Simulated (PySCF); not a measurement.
Gas-phase reaction: ZrCl₃OH + 2 Cl + H₂O → ZrCl₄.H₂O + HOCl

Computed with PySCF (xtb for GFN2) and rigid-rotor harmonic-oscillator thermochemistry at 1 bar. † marks an energy on the PBE0/def2-TZVP geometry and frequencies; other levels use their own. MP2 and CCSD(T) freeze the core. Open shells (unrestricted): Cl (multiplicity 2); the rest are closed-shell singlets. GFN2 has no spin-polarisation term. Spin-orbit splitting is ignored; it lowers the true energy and changes the entropy of Cl. Zr: scalar-relativistic def2 core potential, no spin-orbit coupling. Adducts (ZrCl₄.H₂O) have no counterpoise correction, and HF, PBE, BLYP, B3LYP and PBE0 lack dispersion. ZrCl₃OH, ZrCl₄.H₂O: computed as isolated molecules; such fragments, hydroxides, amides, oligomers or adducts are transient or little studied in the gas. MP2 isn't extrapolated to the basis-set limit. CCSD(T) isn't extrapolated to the basis-set limit.

```csv
level,"ΔH°(298 K), kJ"
CCSD(T)/def2-SVP†,-200
GFN2-xTB,?
HF/def2-TZVP†,?
M06-2X/def2-TZVP†,?
MP2/def2-SVP†,-210
PBE0/def2-SVP†,-252
```

Task: What belongs in the gaps?

Result: 
- GFN2-xTB, ΔH°(298 K), kJ: -407
- HF/def2-TZVP†, ΔH°(298 K), kJ: -62
- M06-2X/def2-TZVP†, ΔH°(298 K), kJ: -262
